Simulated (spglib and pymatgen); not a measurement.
Space group R-3m, hexagonal axes (No. 166); a = b = 4.022 Å, c = 20.025 Å, α = β = 90.00°, γ = 120.00°

```csv
atom,site,symmetry,x,y,z
Ba,6c,3m,0.0000,0.0000,0.2424
N,3b,-3m,0.0000,0.0000,0.5000
F,3a,-3m,0.0000,0.0000,0.0000
```

In the conventional cell, repeated periodically, the N atom at (0.0000, 0.0000, 0.5000) of the first cell is replaced by Sc; no atom relaxes.

Q: Which space group has the crystal after this change?

A: Trigonal, point group -3m (order 12, from 12), Pearson symbol hP12. Geometry alone; nothing is said of energy. Sites in one of the equivalent settings:

Space group P-3m1 (No. 164); a = 4.0216 Å, b = 4.0216 Å, c = 20.0253 Å, α = 90.00°, β = 90.00°, γ = 120.00°

```tsv
atom	site	symmetry	x	y	z
Ba	2c	3m.	0.0000	0.0000	0.2424
Ba	2d	3m.	0.6667	0.3333	0.0910
N	2d	3m.	0.3333	0.6667	0.1667
F	1a	-3m.	0.0000	0.0000	0.0000
F	2d	3m.	0.6667	0.3333	0.3333
Ba	2d	3m.	0.3333	0.6667	0.4243
Sc	1b	-3m.	0.0000	0.0000	0.5000
```

Coordinates from mp-1018096 of the Materials Project (computed, not measured). (spglib and pymatgen; tolerance 0.01 Å.)
